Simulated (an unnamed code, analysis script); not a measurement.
# Fe2B: moments against volume, part 2 of 2

How do the moments of Fe2B answer to compression and expansion?

unnamed code; PBE, PAW set soft_1.

So far, largest spin moment in the atom's sphere (μB): step 2 (two spin channels first) 1.94; step 4 (factor 0.82, typed moments) 1.19; step 5 (factor 0.82, starting moments cut to 30 %) 1.19.

The database entry behind the starting cell differs from later determinations by our own check (0.1 to 0.3 % short, probably kX units), so it need not match the best structure at ambient conditions.

### Step 6. Factor 0.94, starting moments cut to 30 %

Level of this step: unnamed-code DFT, collinear, cell scaled evenly; PBE, PAW set soft_1; PAW set soft_1 (unnamed code).

The density is converged from the given moments; the state reached depends on that start.

Input file input.yaml:

```yaml
crystal:
  lattice:
    - [-2.49745478, 2.49745478, 2.07672255]
    - [2.49745478, -2.49745478, 2.07672255]
    - [2.49745478, 2.49745478, -2.07672255]
  atoms:
    - { symbol: Fe, position: [0.167, 0.667, 0.834], spin: 0.84 }
    - { symbol: Fe, position: [0.333, 0.167, 0.5], spin: 0.84 }
    - { symbol: Fe, position: [0.833, 0.333, 0.166], spin: 0.84 }
    - { symbol: Fe, position: [0.667, 0.833, 0.5], spin: 0.84 }
    - { symbol: B, position: [0.75, 0.75, 0.0] }
    - { symbol: B, position: [0.25, 0.25, 0.0] }
magnetization:
  spin_polarized: true
kpoints:
  mp_grid: { grid: [13, 13, 13] }
hamiltonian:
  xc: pbe
  pseudopotentials: { kind: paw, paw: { folder: soft_1 } }
scf:
  occupations: { method: fermi_dirac, width: 0.05 }
  max_iter: 120
  convergence: { dr2_threshold: 1.0e-08 }
  lower_state_search: "off"
basis:
  ecutwfc: 420.0
output:
  stress: true
```

Launch:

```console
dft run input.yaml --threads 1 --pin off --max-ram 2560MiB --backend cpu --events-out ev --progress --plain --runs-dir out
```

Numbers of over 12 decimals in the logs are rounded to 6 here.

The program printed:

```text
[...]
Crystal: 6 atoms, lattice volume = 51.812 Å³
Basis set: ecut = 420 eV, 995 PW (Γ)
Bands: 45, of which v1, the nominal top of the filled ones, is band 35 counted from 1 (34 counted from 0)
Symmetry: 16 space group operations
[...]
k-points: 196 of 2197
[...]
Internal energy: -18235.574744 eV  (E = F + TS)
E sigma→0 (E₀):  -18235.594082 eV
Entropy (-TS):   -0.038677 eV (-6.446 meV/atom)
Fermi energy:    19.591462 eV
[...]
--- Stress (GPa, compression-positive) ---
        9.115454       0.000000       0.000000
        0.000000       9.115454       0.000000
       -0.000000      -0.000000      11.168428
  P = ⅓ Tr σ = 9.7998 GPa (97.998 kbar)
[key lines of the parts left out:]
SCF converged after 19 iterations
Magnetization: 6.7692 μB (38.3846 up, 31.6154 down)
Free energy (F): -18235.613421 eV
```

Run time: 3.7 min. Hardware: 1 thread of Intel Xeon at 2.50GHz (Skylake/Cascade Lake), shared host; peak memory 0.8 GiB.

It ends ferromagnetic on the main sites, with smaller opposed moments on others, with 1.73 μB on the largest site.

Between step 5 and this run (scale 0.94) the value for the largest spin moment in the atom's sphere moves from 1.19 μB to 1.73 μB (+44 %).

### Step 7. Factor 1, no spin

input.yaml, the sections that differ from step 6:

```yaml
crystal:
  lattice:
    - [-2.5495, 2.5495, 2.12]
    - [2.5495, -2.5495, 2.12]
    - [2.5495, 2.5495, -2.12]
  atoms:
    - { symbol: Fe, position: [0.167, 0.667, 0.834] }
    - { symbol: Fe, position: [0.333, 0.167, 0.5] }
    - { symbol: Fe, position: [0.833, 0.333, 0.166] }
    - { symbol: Fe, position: [0.667, 0.833, 0.5] }
    - { symbol: B, position: [0.75, 0.75, 0.0] }
    - { symbol: B, position: [0.25, 0.25, 0.0] }
scf:
  occupations: { method: fermi_dirac, width: 0.05 }
  max_iter: 120
  convergence: { dr2_threshold: 1.0e-08 }
# kpoints, hamiltonian, basis, output: as in step 6
# magnetization: removed
```

The program printed:

```text
[...]
Crystal: 6 atoms, lattice volume = 55.120 Å³
Basis set: ecut = 420 eV, 1039 PW (Γ)
Bands: 42, of which v1, the nominal top of the filled ones, is band 35 counted from 1 (34 counted from 0)
Symmetry: 16 space group operations
[...]
k-points: 196 of 2197
[...]
SCF converged after 10 iterations
Free energy (F): -18234.755142 eV
[...]
Internal energy: -18234.648045 eV  (E = F + TS)
E sigma→0 (E₀):  -18234.701594 eV
Entropy (-TS):   -0.107097 eV (-17.849 meV/atom)
Fermi energy:    18.120994 eV
[...]
--- Stress (GPa, compression-positive) ---
      -20.796543       0.000000      -0.000000
        0.000000     -20.796543      -0.000000
       -0.000000      -0.000000     -14.547343
  P = ⅓ Tr σ = -18.7135 GPa (-187.135 kbar)
```

It took 59 s on 1 thread; peak memory 0.58 GiB.

This is the reference without moments at this size.

### Step 8. Factor 1.06, no spin

Changes to input.yaml since step 7:

```diff
@@ -2,5 +2,5 @@
   lattice:
-    - [-2.5495, 2.5495, 2.12]
-    - [2.5495, -2.5495, 2.12]
-    - [2.5495, 2.5495, -2.12]
+    - [-2.59950289, 2.59950289, 2.16157918]
+    - [2.59950289, -2.59950289, 2.16157918]
+    - [2.59950289, 2.59950289, -2.16157918]
   atoms:
```

The program printed:

```text
[...]
Crystal: 6 atoms, lattice volume = 58.427 Å³
Basis set: ecut = 420 eV, 1151 PW (Γ)
Bands: 42, of which v1, the nominal top of the filled ones, is band 35 counted from 1 (34 counted from 0)
Symmetry: 16 space group operations
[...]
k-points: 196 of 2197
[...]
SCF converged after 10 iterations
Free energy (F): -18234.243785 eV
[...]
Internal energy: -18234.127577 eV  (E = F + TS)
E sigma→0 (E₀):  -18234.185681 eV
Entropy (-TS):   -0.116208 eV (-19.368 meV/atom)
Fermi energy:    16.879262 eV
[...]
--- Stress (GPa, compression-positive) ---
      -32.072255       0.000000       0.000000
        0.000000     -32.072255       0.000000
        0.000000       0.000000     -26.331348
  P = ⅓ Tr σ = -30.1586 GPa (-301.586 kbar)
```

It took 60 s on 1 thread; peak memory 0.6 GiB.

This is the reference without moments at this size.

### Step 9. Factor 1.2, no spin

Changes to input.yaml since step 8:

```diff
@@ -2,5 +2,5 @@
   lattice:
-    - [-2.59950289, 2.59950289, 2.16157918]
-    - [2.59950289, -2.59950289, 2.16157918]
-    - [2.59950289, 2.59950289, -2.16157918]
+    - [-2.70924802, 2.70924802, 2.25283617]
+    - [2.70924802, -2.70924802, 2.25283617]
+    - [2.70924802, 2.70924802, -2.25283617]
   atoms:
```

The program printed:

```text
[...]
Crystal: 6 atoms, lattice volume = 66.143 Å³
Basis set: ecut = 420 eV, 1303 PW (Γ)
Bands: 42, of which v1, the nominal top of the filled ones, is band 35 counted from 1 (34 counted from 0)
Symmetry: 16 space group operations
[...]
k-points: 196 of 2197
[...]
SCF converged after 10 iterations
Free energy (F): -18232.381078 eV
[...]
Internal energy: -18232.242973 eV  (E = F + TS)
E sigma→0 (E₀):  -18232.312026 eV
Entropy (-TS):   -0.138104 eV (-23.017 meV/atom)
Fermi energy:    14.449557 eV
[...]
--- Stress (GPa, compression-positive) ---
      -46.628414       0.000000      -0.000000
        0.000000     -46.628414      -0.000000
       -0.000000       0.000000     -41.750075
  P = ⅓ Tr σ = -45.0023 GPa (-450.023 kbar)
```

Wall time 66 s (1 thread); peak memory 0.62 GiB.

This is the reference without moments at this size.

The other 21 runs of this kind were made alike; their results stand in the table below.

### Step 10. Analysis

```csv
factor,E typed (meV/atom),E small,E no spin,"largest moment, typed (μB)",small,"state, typed","state, small"
0.82,229.9,229.9,266.2,1.19,1.19,ferromagnetic,ferromagnetic
0.88,76.7,76.7,143.4,1.46,1.46,ferromagnetic,ferromagnetic
0.94,9.8,9.8,114.8,1.73,1.73,ferromagnetic,ferromagnetic
0.97,0.0,0.0,126.9,1.84,1.84,ferromagnetic,ferromagnetic
1,2.7,2.7,152.9,1.94,1.94,ferromagnetic,ferromagnetic
1.03,16.0,16.0,190.6,2.03,2.03,ferromagnetic,ferromagnetic
1.06,38.5,38.5,238.1,2.12,2.12,ferromagnetic,ferromagnetic
1.12,105.2,105.2,356.4,2.27,2.27,ferromagnetic,ferromagnetic
1.2,229.0,229.0,548.5,2.40,2.40,ferromagnetic,ferromagnetic
```

### Step 11. Results

```
lowest run                  : factor 0.97, typed moments
largest moment, typed start : 1.19 μB at 0.82 to 2.40 μB at 1.2
gain by magnetism           : 36.3 to 319.5 meV/atom
```

In words: From a factor of 0.82 to 1.2 the largest moment goes from 1.2 to 2.40 μB. The moment grows with the cell, as narrower bands favour. Site moments are taken in spheres that grow with the cell. Both magnetic starts, which share one pattern of signs, end on one state at every size; other orders were not tried. Without spin the lowest energy lies at 0.94, under the magnetic state's 0.97: moments expand the cell. The cell's shape and the atoms were not relaxed. The 27 scaled-cell runs took 67 min of wall time, added up.

[Logs and program files are shortened in this print: banners, set-up blocks, solver, clock and traceback lines can be left out without a mark of their own.]

[Logs are printed without paths, hosts, clocks, repeated set-up lines and the standing remarks that a program may print on its own settings, such as how far it seeks lower states.]

[Hosts, paths, dates, database ids (printed as entryN), source tags and the programs' standing remarks are cut or masked in the printed files.]

[Where the input sets lower_state_search to off, the program did not look for lower states, so one may exist.]
